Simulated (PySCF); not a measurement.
Gas-phase reaction: CrO₂F₂ + 2 O ⇌ CrO₃ + F₂O

Method: PySCF energies plus ideal-gas RRHO corrections (1 bar). S°(298 K) at PBE0/def2-TZVP differs from the NASA 1993 table for CrO₃ (+11 J/mol/K); whether the harmonic model or the table's entry is off was not settled. † marks an energy on the PBE0/def2-TZVP geometry and frequencies. MP2 and CCSD(T) freeze the core. Open shells (unrestricted): O (multiplicity 3, electronic degeneracy 9); the rest are closed-shell singlets. Spin-orbit splitting is ignored; it lowers the true energy and changes the entropy of O. MP2 isn't extrapolated to the basis-set limit; its ΔH°(298 K) is 164.1 kJ in def2-SVP and 78.1 kJ in def2-TZVPP. CCSD(T) isn't extrapolated to the basis-set limit; its ΔH°(298 K) is 134.1 kJ in def2-SVP and 106.6 kJ in def2-TZVPP. The harmonic model lacks anharmonicity and excited electronic states, which grow with temperature; levels with a mode under 35 cm⁻¹ are left out. Strong static correlation: CrO₃. Warning, large T1 diagnostic: CrO₂F₂, CrO₃ (CCSD(T)/def2-TZVPP†).

ΔH° and ΔS° at 298 K: BLYP/def2-TZVP† 5 kJ, -103 J/K; CCSD(T)/def2-TZVPP† 107 kJ, -103 J/K; HF/def2-TZVP† 586 kJ, -103 J/K; M06-2X/def2-TZVP† 95 kJ, -103 J/K; MP2/def2-SVP† 164 kJ, -103 J/K; MP2/def2-TZVPP† 78 kJ, -103 J/K.

Problem. With the heat capacities included, give log10 K (1 bar) at 500, 600, 1200, 1600, 1800 K from BLYP/def2-TZVP†, CCSD(T)/def2-TZVPP†, HF/def2-TZVP†, M06-2X/def2-TZVP†, MP2/def2-SVP†, MP2/def2-TZVPP†.

Solution. 
```json
[
 {"T (K)": "500", "BLYP/def2-TZVP†": "-6.0", "CCSD(T)/def2-TZVPP†": "-16.6", "HF/def2-TZVP†": "-66.7", "M06-2X/def2-TZVP†": "-15.4", "MP2/def2-SVP†": "-22.6", "MP2/def2-TZVPP†": "-13.6"},
 {"T (K)": "600", "BLYP/def2-TZVP†": "-6.0", "CCSD(T)/def2-TZVPP†": "-14.8", "HF/def2-TZVP†": "-56.6", "M06-2X/def2-TZVP†": "-13.9", "MP2/def2-SVP†": "-19.8", "MP2/def2-TZVPP†": "-12.3"},
 {"T (K)": "1200", "BLYP/def2-TZVP†": "-6.1", "CCSD(T)/def2-TZVPP†": "-10.5", "HF/def2-TZVP†": "-31.4", "M06-2X/def2-TZVP†": "-10.0", "MP2/def2-SVP†": "-13.0", "MP2/def2-TZVPP†": "-9.3"},
 {"T (K)": "1600", "BLYP/def2-TZVP†": "-6.2", "CCSD(T)/def2-TZVPP†": "-9.5", "HF/def2-TZVP†": "-25.2", "M06-2X/def2-TZVP†": "-9.1", "MP2/def2-SVP†": "-11.4", "MP2/def2-TZVPP†": "-8.6"},
 {"T (K)": "1800", "BLYP/def2-TZVP†": "-6.2", "CCSD(T)/def2-TZVPP†": "-9.2", "HF/def2-TZVP†": "-23.1", "M06-2X/def2-TZVP†": "-8.8", "MP2/def2-SVP†": "-10.8", "MP2/def2-TZVPP†": "-8.3"}
]
```
